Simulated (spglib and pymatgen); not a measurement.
Space group R-3m, hexagonal axes (No. 166); a = b = 3.1621 Å, c = 18.4630 Å, α = β = 90.00°, γ = 120.00°

```tsv
atom	site	symmetry	x	y	z
Mn	3b	-3m	0.0000	0.0000	0.5000
Au	3a	-3m	0.0000	0.0000	0.0000
O	6c	3m	0.0000	0.0000	0.1119
```

Problem. List all atoms of the conventional cell.

Solution. 12 atoms, in fractional coordinates:

| atom | x | y | z |
|---|---|---|---|
| Mn | 0.0000 | 0.0000 | 0.5000 |
| Mn | 0.3333 | 0.6667 | 0.1667 |
| Mn | 0.6667 | 0.3333 | 0.8333 |
| Au | 0.0000 | 0.0000 | 0.0000 |
| Au | 0.3333 | 0.6667 | 0.6667 |
| Au | 0.6667 | 0.3333 | 0.3333 |
| O | 0.0000 | 0.0000 | 0.1119 |
| O | 0.0000 | 0.0000 | 0.8881 |
| O | 0.3333 | 0.6667 | 0.5548 |
| O | 0.3333 | 0.6667 | 0.7786 |
| O | 0.6667 | 0.3333 | 0.2214 |
| O | 0.6667 | 0.3333 | 0.4452 |

Structure: Materials Project mp-997163, relaxed with DFT. Worked out with spglib and pymatgen to 0.01 Å.
